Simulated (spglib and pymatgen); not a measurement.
Space group P6₃/mmc (No. 194); a = 4.921 Å, b = 4.921 Å, c = 19.715 Å, α = 90.00°, β = 90.00°, γ = 120.00°

```tsv
atom	site	symmetry	x	y	z
Nd	2c	-6m2	0.3333	0.6667	0.2500
Nd	2a	-3m.	0.0000	0.0000	0.0000
Ni	2b	-6m2	0.0000	0.0000	0.2500
Ni	2d	-6m2	0.6667	0.3333	0.2500
Ni	4f	3m.	0.6667	0.3333	0.0437
Ni	12k	.m.	0.3332	0.1666	0.1461
Sn	4f	3m.	0.3333	0.6667	0.0874
```

**Question.** How many optical modes are there at Γ, of which symmetry, and which show in IR and Raman spectra?

**Answer.** Point group 6/mmm, 28 atoms in the primitive cell, 84 modes. Γ = 4A1g + A2g + 7B1g + B2g + 5E1g + 8E2g + A1u + 8A2u + B1u + 5B2u + 9E1u + 6E2u. Acoustic: A2u + E1u. IR active: 7A2u + 8E1u. Raman active: 4A1g + 5E1g + 8E2g. Silent: A2g + 7B1g + B2g + A1u + B1u + 5B2u + 6E2u. (Labels as in phonopy's character tables, standard setting.)

The structure is the DFT-relaxed one (GGA, GGA+U or r2SCAN) of Materials Project entry mp-1192615. Analysis: spglib and pymatgen, 0.01 Å.
